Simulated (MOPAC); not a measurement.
Input for MOPAC: PM6 on CHF3 (SMILES FC(F)F), a point of a bond scan (R = 1.090 Å).

```
PM6 1SCF PRECISE CHARGE=0 THREADS=1
CHF3

F      1.11385345 1    -0.58534346 1    -0.10253967 1
C      0.00642121 1     0.02741019 1     0.33826931 1
F     -1.05857462 1    -0.68586080 1    -0.05315646 1
F     -0.06256475 1     1.24010295 1    -0.22812539 1
H      0.02704591 1     0.11545069 1     1.42477780 1
```

It printed:

```
*******************************************************************************
 **                                                                           **
 **                              MOPAC v23.2.5                                **
 **                                                                           **
 *******************************************************************************
 ** MOPAC's Digital Object Identifier: https://doi.org/10.5281/zenodo.6511958 **
 **                                                                           **
 ** Please cite the open-source release paper for use of this MOPAC version:  **
 ** J. E. Moussa and J. J. P. Stewart (2026)                                  **
 ** MOPAC: An open-source semiempirical molecular orbital program             **
 ** J. Open Source Softw., 11(119), 8025, https://doi.org/10.21105/joss.08025 **
 *******************************************************************************

                              PM6 CALCULATION RESULTS

 *******************************************************************************
 *  PM6        - The PM6 Hamiltonian to be used
 *
 *
 *
 *                 CHARGE ON SYSTEM = 0
 *
 *
 *
 *  PRECISE    - TIGHTER CRITERIA TO BE USED
 *  1SCF       - DO 1 SCF AND THEN STOP
 *  THREADS=1  - MULTI-THREADING NOT USED
 *  T=         - A TIME OF 172800.0 SECONDS REQUESTED
 *  DUMP=N     - RESTART FILE WRITTEN EVERY 7200.0 SECONDS REQUESTED
 *******************************************************************************
PM6 1SCF PRECISE CHARGE=0 THREADS=1
 CHF3

   ATOM   CHEMICAL          X               Y               Z
  NUMBER   SYMBOL      (ANGSTROMS)     (ANGSTROMS)     (ANGSTROMS)

     1       F          1.11385345  *  -0.58534346  *  -0.10253967  *
     2       C          0.00642121  *   0.02741019  *   0.33826931  *
     3       F         -1.05857462  *  -0.68586080  *  -0.05315646  *
     4       F         -0.06256475  *   1.24010295  *  -0.22812539  *
     5       H          0.02704591  *   0.11545069  *   1.42477780  *



          CARTESIAN COORDINATES

    NO.       ATOM           X           Y           Z

     1         F          1.1139     -0.5853     -0.1025
     2         C          0.0064      0.0274      0.3383
     3         F         -1.0586     -0.6859     -0.0532
     4         F         -0.0626      1.2401     -0.2281
     5         H          0.0270      0.1155      1.4248

 General Reference for PM6:
 "Optimization of Parameters for Semiempirical Methods V: Modification of NDDO Approximations
 and Application to 70 Elements", J. J. P. Stewart, J. Mol. Mod., 13, 1173-1213 (2007)
 URL: https://link.springer.com/article/10.1007/s00894-007-0233-4

           Empirical Formula: C H F3  =     5 atoms



      MOLECULAR POINT GROUP   :   C3v


      RHF CALCULATION, NO. OF DOUBLY OCCUPIED LEVELS = 13


 -------------------------------------------------------------------------------
 PM6 1SCF PRECISE CHARGE=0 THREADS=1
 CHF3



     1SCF WAS SPECIFIED, SO BFGS WAS NOT USED
     SCF FIELD WAS ACHIEVED


                              PM6 CALCULATION
                                                       MOPAC v23.2.5 Linux




          FINAL HEAT OF FORMATION =       -160.52878 KCAL/MOL =    -671.65241 KJ/MOL


          COSMO AREA              =         79.27 SQUARE ANGSTROMS
          COSMO VOLUME            =         60.75 CUBIC ANGSTROMS

          IONIZATION POTENTIAL    =         14.326198 EV
          HOMO LUMO ENERGIES (EV) =        -14.326  1.666
          NO. OF FILLED LEVELS    =         13
          MOLECULAR WEIGHT        =         70.0141         POINT GROUP:  C3v

          MOLECULAR DIMENSIONS (Angstroms)

            Atom       Atom       Distance
            F     3    F     1     2.17531
            F     4    H     5     2.00124
            F     4    F     1     1.46671


          SCF CALCULATIONS        =          1





   ATOM   CHEMICAL          X               Y               Z
  NUMBER   SYMBOL      (ANGSTROMS)     (ANGSTROMS)     (ANGSTROMS)

     1       F          1.11385345  *  -0.58534346  *  -0.10253967  *
     2       C          0.00642121  *   0.02741019  *   0.33826931  *
     3       F         -1.05857462  *  -0.68586080  *  -0.05315646  *
     4       F         -0.06256475  *   1.24010295  *  -0.22812539  *
     5       H          0.02704591  *   0.11545069  *   1.42477780  *

                             CARTESIAN COORDINATES

   1    F        1.113853450    -0.585343460    -0.102539670
   2    C        0.006421210     0.027410190     0.338269310
   3    F       -1.058574620    -0.685860800    -0.053156460
   4    F       -0.062564750     1.240102950    -0.228125390
   5    H        0.027045910     0.115450690     1.424777800


           Empirical Formula: C H F3  =     5 atoms



      MOLECULAR POINT GROUP   :   C3v


                  EIGENVALUES
 -42.65641 -42.58010 -42.58010 -25.42929 -19.73980 -19.29912 -19.29912 -17.03552
 -17.03552 -16.77891 -15.70220 -15.70220 -14.32620   1.66556   2.23788   2.23788
   3.74577


              NET ATOMIC CHARGES AND DIPOLE CONTRIBUTIONS

  ATOM NO.   TYPE          CHARGE      No. of ELECS.   s-Pop       p-Pop
    1          F          -0.170855        7.1709     1.97068     5.20018
    2          C           0.367041        3.6330     1.17382     2.45914
    3          F          -0.170855        7.1709     1.97068     5.20018
    4          F          -0.170855        7.1709     1.97068     5.20018
    5          H           0.145523        0.8545     0.85448
 DIPOLE           X         Y         Z       TOTAL
 POINT-CHG.     0.036     0.155     1.907     1.914
 HYBRID        -0.005    -0.023    -0.286     0.287
 SUM            0.031     0.131     1.622     1.627


          ATOMIC ORBITAL ELECTRON POPULATIONS

     Atom    s        px        py        pz
    1  F   1.97068   1.46527   1.81829   1.91661
    2  C   1.17382   0.75155   0.75281   0.95478
    3  F   1.97068   1.50457   1.76362   1.93199
    4  F   1.97068   1.96948   1.36225   1.86845
    5  H   0.85448

 **********************
 *                    *
 * JOB ENDED NORMALLY *
 *                    *
 **********************




 == MOPAC DONE ==
```

The run finished.

Cost: about 0.020 core-seconds (a rough figure).
